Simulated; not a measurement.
# Quick settings and what they miss: InGaN2 (P1, 4 atoms in the cell)

Self-consistent single point.

```yaml
crystal:
  lattice:
    - [3.39929, 0.00000, 0.00000]
    - [-1.69965, 2.94387, 0.00000]
    - [0.00000, 0.00000, 5.55161]
  atoms:
    - { symbol: In, position: [0.99892, 0.00867, 0.00070] }
    - { symbol: Ga, position: [0.64220, 0.30645, 0.49413] }
    - { symbol: N, position: [0.68132, 0.37064, 0.13577] }
    - { symbol: N, position: [0.01089, 0.98091, 0.61100] }
```

Level of theory: r2SCAN, PAW files made with PBE (plane waves).

Base settings: basis.ecutwfc = 500 eV; kpoints.mp_grid.grid = 8 8 5; kpoints.mp_grid.shift = 0.5 0.5 0.5; hamiltonian.xc = r2scan; hamiltonian.pseudopotentials = {kind: paw} (the program's default PAW files); scf.occupations.method = gaussian; scf.occupations.width = 0.01 eV.

Tight run (finer mesh or higher cutoff; not a proven limit): basis.ecutwfc: 500 eV → 700 eV; kpoints.mp_grid.grid: 8 8 5 → 11 11 7; scf.convergence.dr2_threshold: default (1e-07 eV) → 1e-09 eV. It gave top of the valence band (on the code's own zero) 9.00 eV; gap on the k-point mesh 1.10 eV; pressure -3.37 GPa; largest force (vector length) 2.020 eV/Å.

Quick runs, as changes from the base:
- A: the base itself
- B: basis.ecutwfc: 500 eV → 300 eV; kpoints.mp_grid.grid: 8 8 5 → 3 3 3; scf.convergence.dr2_threshold: default (1e-07 eV) → 0.0001 eV
- C: basis.ecutwfc: 500 eV → 420 eV; kpoints.mp_grid.grid: 8 8 5 → 4 4 4; hamiltonian.xc: r2scan → lda; scf.occupations.method: gaussian → cold; scf.occupations.width: 0.01 eV → 0.272 eV; scf.convergence.dr2_threshold: default (1e-07 eV) → 0.001 eV [LDA (PW92)]
- D: basis.ecutwfc: 500 eV → 250 eV; kpoints.mp_grid.grid: 8 8 5 → 1 1 1; hamiltonian.xc: r2scan → lda; scf.occupations.method: gaussian → cold; scf.occupations.width: 0.01 eV → 0.272 eV; scf.convergence.dr2_threshold: default (1e-07 eV) → 0.001 eV [LDA (PW92)]
- E: basis.ecutwfc: 500 eV → 295 eV; kpoints.mp_grid.grid: 8 8 5 → 8 8 8; hamiltonian.xc: r2scan → lda [LDA (PW92)]
- F: basis.ecutwfc: 500 eV → 300 eV; kpoints.mp_grid.grid: 8 8 5 → 6 6 6
- G: basis.ecutwfc: 500 eV → 420 eV; kpoints.mp_grid.grid: 8 8 5 → 3 3 3; hamiltonian.xc: r2scan → b3lyp [B3LYP]
- H: basis.ecutwfc: 500 eV → 420 eV; kpoints.mp_grid.grid: 8 8 5 → 3 3 3; hamiltonian.xc: r2scan → hse06 [HSE06]

Dashes: energy of C, D, E, G, H, another energy zero; count of C, D, E, G, H, another kind of functional, whose work the count does not hold.

Gaps are read on each run's own mesh, which may miss the band edges.

† marks runs with another functional, U, potentials or spin treatment: their distance from the tight run is not a convergence error alone.

The count of work is k-points × plane waves × bands × iterations; it is no time. 

Pressures in the table are the program's without its Pulay estimate, at a fixed set of plane waves; the tight run's value above holds the estimate.

The starting cell comes from a database of computed structures (which also holds hypothetical and non-ambient phases and stackings), without a prior relaxation at this level. Its atoms were displaced at random from the sites of space group no. 156. In the base run, with a pressure of about -3 GPa the cell is away from its equilibrium volume at this level. In the base run, forces exceed 1 eV/Å. The shifted mesh does not hold Γ, so a gap read on it misses any band edge there.

```csv
run,energy less tight (meV/atom),pressure less tight (GPa),largest miss in a force vector (eV/Å),gap on the mesh less tight (eV),count of work / tight
A,1.2,-0.03,0.001,0.307,0.20
B,99.3,-10.05,0.039,1.753,0.0060
C†,–,-5.01,0.178,0.790,–
D†,–,-57.28,2.431,3.659,–
E†,–,-17.79,0.183,-0.144,–
F,119.8,-9.98,0.019,0.453,0.059
G†,–,3.53,0.089,2.936,–
H†,–,-1.15,0.128,2.548,–
```

Among the runs at the tight run's level, the energy misses run from 1.2 to 119.8 meV/atom.

Keys are those of the program.
